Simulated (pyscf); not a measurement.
This saddle point was located with ωB97X-D3(BJ)/def2-SVP in PySCF.

```xyz
9

Ge    -1.0494     0.0897    -1.1171
H      1.6542     0.4750    -0.1242
H      0.2053     0.2969     0.3059
H     -0.2565     1.3704    -1.5771
H      0.0524    -0.9653    -1.5090
Ge    -0.8423     0.1979     1.5978
H     -1.4895    -1.1735     1.7807
H      0.2932     0.3790     2.6220
H     -1.8248     1.3626     1.7044
```
Charge 0, spin multiplicity 2.

Surface: doublet, charge 0. Lowest wavenumbers (cm⁻¹): 830i, 150, 151, 182, 264.

Q: Name the species on either side of this saddle.

A: germylene (GeH₂) [singlet] + H atom (H•) + germane (GeH₄) <-> •H₂Ge–GeH₃ + hydrogen (H₂), an addition across a multiple bond or ene-type step read from left to right: Ge–H broken and Ge–Ge, H–H formed. At ωB97M-D3(BJ)/def2-TZVP it lies -3.7 kcal/mol from the left side and +62.3 kcal/mol from the right (each side as separated species at their lowest minima found). On the reactant side the descent ends in an adduct with a Ge–Ge contact, 11.0 kcal/mol under the separated species and 2.4 kcal/mol under the saddle at ωB97X-D3(BJ)/def2-TZVP. At ωB97M-D3(BJ) the saddle lies under the separated reactants, which points to a path from their complex (located at ωB97X-D3(BJ) alone). What is counted as formed (Ge–Ge) is already present as a longer contact in the reactant adduct; forming that adduct is a step of its own. At ωB97X-D3(BJ) the barrier from the zero used here is -8.6 kcal/mol. This is the saddle that the search found; another between the same sides may lie lower. Elements up to Kr have no core potential and no relativistic terms here.
